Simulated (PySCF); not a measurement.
Gas-phase reaction: 2 BCl₃.NH₃ = BCl₃ + BH₃ + 2 N + 3 HCl

Method: PySCF energies (xtb for GFN2) plus ideal-gas RRHO corrections (1 bar). † marks an energy on the PBE0/def2-TZVP geometry and frequencies; other levels use their own. MP2 freezes the core. Open shells (unrestricted): N (multiplicity 4); the rest are closed-shell singlets. GFN2 has no spin-polarisation term. Adducts (BCl₃.NH₃) have no counterpoise correction, and HF, PBE, BLYP, B3LYP and PBE0 lack dispersion. BCl₃.NH₃: computed as isolated molecules; such fragments, hydroxides, amides, oligomers or adducts are transient or little studied in the gas. MP2 isn't extrapolated to the basis-set limit.

GFN2-xTB gives ΔH°(298 K) = 1967 kJ.

Q: What do MP2/def2-SVP†, MP2/def2-TZVPP†, PBE0/def2-SVP† give?

A: MP2/def2-SVP†: 1434 kJ; MP2/def2-TZVPP†: 1479 kJ; PBE0/def2-SVP†: 1547 kJ. For scale, ΔH°(298 K) is 1967 kJ at this level, 1486 kJ at ωB97M-V/def2-TZVP†, and runs from 841 to 1967 kJ over the 20 levels computed († marks an energy on the PBE0/def2-TZVP geometry).
